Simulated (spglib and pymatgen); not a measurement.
# La5Si3 in I4/mcm

Space group I4/mcm (No. 140); a = b = 8.034 Å, c = 13.991 Å, α = β = γ = 90.00°

| atom | site | symmetry | x | y | z |
|---|---|---|---|---|---|
| La | 16l | ..m | 0.3217 | 0.1783 | 0.1475 |
| La | 4c | 4/m.. | 0.0000 | 0.0000 | 0.0000 |
| Si | 8h | m.2m | 0.1121 | 0.3879 | 0.0000 |
| Si | 4a | 422 | 0.0000 | 0.0000 | 0.2500 |

In the conventional cell, repeated periodically, the La atom at (0.0000, 0.0000, 0.0000) of the first cell is removed; no atom relaxes.

What space group results, and how do the sites split?

Tetragonal, point group 4/m (order 8, from 16), Pearson symbol tP31. Sites in one of the equivalent settings:

Space group P4/m (No. 83); a = b = 8.034 Å, c = 13.991 Å, α = β = γ = 90.00°

```csv
atom,site,symmetry,x,y,z
La,8l,1,0.1783,0.3217,0.3525
La,8l,1,0.3217,0.1783,0.1475
La,1c,4/m..,0.5000,0.5000,0.0000
Si,4j,m..,0.1121,0.3879,0.0000
Si,2h,4..,0.5000,0.5000,0.2500
Si,2g,4..,0.0000,0.0000,0.2500
La,1b,4/m..,0.0000,0.0000,0.5000
La,1d,4/m..,0.5000,0.5000,0.5000
Si,4k,m..,0.3879,0.1121,0.5000
```

Coordinates from mp-10961 of the Materials Project (computed, not measured). Worked out with spglib and pymatgen to 0.01 Å.
